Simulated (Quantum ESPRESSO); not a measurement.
# Er3InN: parallel and opposed starts, part 3 of 3

Wanted: the moments of Er3InN and the energy of each order that was tried.

Quantum ESPRESSO 7.5; PBE with U = 6 eV on Er f (atomic projectors); plane waves with SSSP 1.3 efficiency PBE potentials, no spin-orbit coupling.

So far, absolute magnetization (μB): step 2 (run 1, typed as ferro +++) 8.09; step 3 (ferrimagnetic, Kohn–Sham states 55, start moments [3.0, 3.0 …) 9.43.

**5. A faulty input**

One input was spoiled on purpose, to see how the program answers.

pw.in

```
&CONTROL
  calculation = 'scf'
  prefix = 'pwscf'
  outdir = './tmp'
  pseudo_dir = './pseudo'
  disk_io = 'nowf'
/
&SYSTEM
  ibrav = 0
  nat = 5
  ntyp = 3
  ecutwfc = 60
  ecutrho = 480
  nbnd = 58
  occupations = 'smearing'
  smearing = 'mp'
  degauss = 0.01984463
  starting_magnetization(1) = 0.1364
  starting_magnetization(2) = 0
  starting_magnetization(3) = 0
/
&ELECTRONS
  conv_thr = 1d-08
  electron_maxstep = 60
  mixing_beta = 0.3
  mixing_ndim = 4
/
ATOMIC_SPECIES
Er    167.2590 Er.paw.z_22.atompaw.wentzcovitch.v1.2.upf
In    114.8180 In.pbe-dn-rrkjus_psl.0.2.2.UPF
N      14.0070 N.pbe-n-radius_5.UPF
CELL_PARAMETERS angstrom
   4.7366000000    0.0000000000    0.0000000000
   0.0000000000    4.7366000000    0.0000000000
   0.0000000000    0.0000000000    4.7366000000
ATOMIC_POSITIONS crystal
Er      0.5000000000    0.5000000000    0.0000000000
Er      0.0000000000    0.5000000000    0.5000000000
Er      0.5000000000    0.0000000000    0.5000000000
In      0.0000000000    0.0000000000    0.0000000000
N       0.5000000000    0.5000000000    0.5000000000
K_POINTS automatic
6 6 6 0 0 0
HUBBARD {atomic}
U Er-4f 6.0000
```

Started as:

```bash
> OMP_NUM_THREADS=1 mpirun -n 4 pw.x -nk 4 -in pw.in > pw.out
```

The program printed:

```text
[banner, memory and clock lines left out]
Program PWSCF v.7.5 starts

     file Er.paw.z_22.atompaw.wentzcovitch.v1.2.upf: wavefunction(s)  6S 0P 5D 0D 4F 0F renormalized
     file In.pbe-dn-rrkjus_psl.0.2.2.UPF: wavefunction(s)  5S renormalized
     Message from routine setup:
     using ibrav=0 with symmetry is DISCOURAGED, use correct ibrav instead

     bravais-lattice index     =            0
     lattice parameter (alat)  =       8.9509  a.u.
     unit-cell volume          =     717.1281 (a.u.)^3
     number of atoms/cell      =            5
     number of atomic types    =            3
     number of electrons       =        84.00
     number of Kohn-Sham states=           58
     kinetic-energy cutoff     =      60.0000  Ry
     charge density cutoff     =     480.0000  Ry
     scf convergence threshold =      1.0E-08
     mixing beta               =       0.3000
     number of iterations used =            4  plain     mixing
     Exchange-correlation= PBE
                           (   1   4   3   4   0   0   0)
     Hubbard projectors: atomic
     Hubbard parameters of DFT+U (Dudarev formulation) in eV:
     U(Er-4f) =  6.0000

     Internal variables: lda_plus_u =T, lda_plus_u_kind = 0

     Internal variables: orbital_resolved =F, hub_pot_fix =F, apply_U = F

     [... lines left out ...]
     PseudoPot. # 1 for Er read from file:
     Er.paw.z_22.atompaw.wentzcovitch.v1.2.upf
     Pseudo is Projector augmented-wave + core cor, Zval = 22.0

     PseudoPot. # 2 for In read from file:
     In.pbe-dn-rrkjus_psl.0.2.2.UPF
     Pseudo is Ultrasoft + core correction, Zval = 13.0

     PseudoPot. # 3 for N  read from file:
     N.pbe-n-radius_5.UPF
     Pseudo is Ultrasoft + core correction, Zval =  5.0

     atomic species   valence    mass     pseudopotential
     Er               22.00   167.25900     Er( 1.00)
     In               13.00   114.81800     In( 1.00)
     N                 5.00    14.00700     N ( 1.00)

     48 Sym. Ops., with inversion, found

   Cartesian axes

     site n.     atom                  positions (alat units)
         1        Er     tau(   1) = (   0.5000000   0.5000000   0.0000000  )
         2        Er     tau(   2) = (   0.0000000   0.5000000   0.5000000  )
         3        Er     tau(   3) = (   0.5000000   0.0000000   0.5000000  )
         4        In     tau(   4) = (   0.0000000   0.0000000   0.0000000  )
         5        N      tau(   5) = (   0.5000000   0.5000000   0.5000000  )

     number of k points=    20  Methfessel-Paxton smearing, width (Ry)=  0.0198

     Dense  grid:   127603 G-vectors     FFT dimensions: (  64,  64,  64)

     Smooth grid:    45025 G-vectors     FFT dimensions: (  45,  45,  45)

     Initial potential from superposition of free atoms

     starting charge      83.9837, renormalised to      84.0000

     STARTING HUBBARD OCCUPATIONS:

     =================== HUBBARD OCCUPATIONS ===================
     ------------------------ ATOM    1 ------------------------
     Tr[ns(  1)] =  11.00000
     [... lines left out ...]
     ------------------------ ATOM    2 ------------------------
     Tr[ns(  2)] =  11.00000
     [... lines left out ...]
     ------------------------ ATOM    3 ------------------------
     Tr[ns(  3)] =  11.00000
     [... lines left out ...]
     Number of occupied Hubbard levels =   33.0000

     Atomic wfc used for Hubbard projectors are NOT orthogonalized

     Starting wfcs are  109 randomized atomic wfcs
     Checking if some PAW data can be deallocated...

     Self-consistent Calculation

     iteration #  1     ecut=    60.00 Ry     beta= 0.30
     Davidson diagonalization with overlap
     ethr =  1.00E-02,  avg # of iterations =  2.3

     =================== HUBBARD OCCUPATIONS ===================
     ------------------------ ATOM    1 ------------------------
     Tr[ns(  1)] =  13.61167
     [... lines left out ...]
     ------------------------ ATOM    2 ------------------------
     Tr[ns(  2)] =  13.61167
     [... lines left out ...]
     ------------------------ ATOM    3 ------------------------
     Tr[ns(  3)] =  13.61167
     [... lines left out ...]
     Number of occupied Hubbard levels =   40.8350

     total energy              =   -2816.34827229 Ry
     estimated scf accuracy    <       9.58863879 Ry

     [... further iterations left out ...]

     iteration # 22     ecut=    60.00 Ry     beta= 0.30
     Davidson diagonalization with overlap
     ethr =  1.32E-11,  avg # of iterations =  4.4
     Minimization algorithm failed to find Fermi energy: reverting to bisection
     Possible cause: smearing is larger than the electronic band-gap.

     End of self-consistent calculation

     =================== HUBBARD OCCUPATIONS ===================
     ------------------------ ATOM    1 ------------------------
     Tr[ns(  1)] =  11.70896
     [... lines left out ...]
     ------------------------ ATOM    2 ------------------------
     Tr[ns(  2)] =  11.70896
     [... lines left out ...]
     ------------------------ ATOM    3 ------------------------
     Tr[ns(  3)] =  11.70896
     [... lines left out ...]
     Number of occupied Hubbard levels =   35.1269
     [... lines left out ...]
     the Fermi energy is    14.1713 ev

!    total energy              =   -2822.17334211 Ry
     estimated scf accuracy    <          4.5E-09 Ry
     smearing contrib. (-TS)   =       0.00338814 Ry
     internal energy E=F+TS    =   -2822.17673026 Ry

     The total energy is F=E-TS. E is the sum of the following terms:
     one-electron contribution =    -777.11685488 Ry
     hartree contribution      =     411.63355060 Ry
     xc contribution           =    -152.76358266 Ry
     ewald contribution        =    -841.14755734 Ry
     Hubbard energy            =       0.20903989 Ry
     one-center paw contrib.   =   -1462.99132586 Ry

     convergence has been achieved in  22 iterations
```

It took 70 s on 4 MPI ranks of Intel Xeon 6975P-C (Granite Rapids), shared host; peak memory 1.4 GiB.

Convergence was reached, yet the input spoils the result.

The fault in the input: starting_magnetization without nspin.

**6. The states side by side**

An order is kept where moments of 0.15 μB or more survive with the typed signs; meshes match where a doubled cell samples the same k points as the first cell.

Ferrimagnetic means that a moment over 0.15 μB on a transition or rare-earth metal, induced ones included, opposes the net moment. Orders:

| start | final state | typed order kept | energy over the lowest (meV a seeded atom) | largest site moment (μB) | net moment (μB a cell of the first run) | mesh matched | CPU time (s) |
| --- | --- | --- | --- | --- | --- | --- | --- |
| ferro +++ | ferromagnetic | yes | 2308 | 2.617 | 8.049 | yes | 1142 |
| ferri ++- | ferrimagnetic | yes | 0 | 3.062 | 3.275 | yes | 2776 |
| no spin polarisation | non-magnetic | - | 3493 | 0 | 0 | yes | 310.5 |

**7. Fillings of the first corrected shells**

| start | type | spin | occupation numbers |
| --- | --- | --- | --- |
| ferro +++ | Er | up | 0.998 0.999 0.999 0.999 1.000 1.000 1.000 |
| ferro +++ | Er | down | 0.002 0.436 0.436 0.530 0.997 0.997 0.997 |
| ferro +++ | Er | up | 0.998 0.999 0.999 0.999 1.000 1.000 1.000 |
| ferro +++ | Er | down | 0.002 0.436 0.436 0.530 0.997 0.997 0.997 |
| ferri ++- | Er1 | up | 1.000 1.000 1.000 1.000 1.000 1.000 1.000 |
| ferri ++- | Er1 | down | -0.022 -0.016 0.010 1.000 1.000 1.000 1.000 |
| ferri ++- | Er1 | up | 1.000 1.000 1.000 1.000 1.000 1.000 1.000 |
| ferri ++- | Er1 | down | -0.022 -0.016 0.010 1.000 1.000 1.000 1.000 |

**8. Summary of results**

```json
{
 "moments, largest by run": "2.62, 3.06, 0 μB",
 "spread of the energies of the runs with moments": "2308 meV a seeded atom"
}
```

In words: Under a U these runs seem to end in unlike orbital states: the fillings of their corrected shells differ, or their energies lie too far apart for exchange alone. The differences are then no exchange energies, and the ranking says little of the magnetic order. Seeding all runs from one set of occupation matrices is the usual remedy. Open 4f shells have many stationary orbital fillings, so the state need not be the lowest, and spin-only moments miss the orbital part. The smearing is not Fermi–Dirac, so its width is no temperature.

[Logs and program files are shortened in this print: banners, set-up blocks, solver, clock and traceback lines can be left out without a mark of their own.]

[Logs are printed without paths, hosts, clocks, repeated set-up lines and the standing remarks that a program may print on its own settings, such as how far it seeks lower states.]

[Hosts, paths, dates, database ids (printed as entryN), source tags and the programs' standing remarks are cut or masked in the printed files.]

[Where a cell is said to come from a database of computed structures, the database is the Materials Project.]
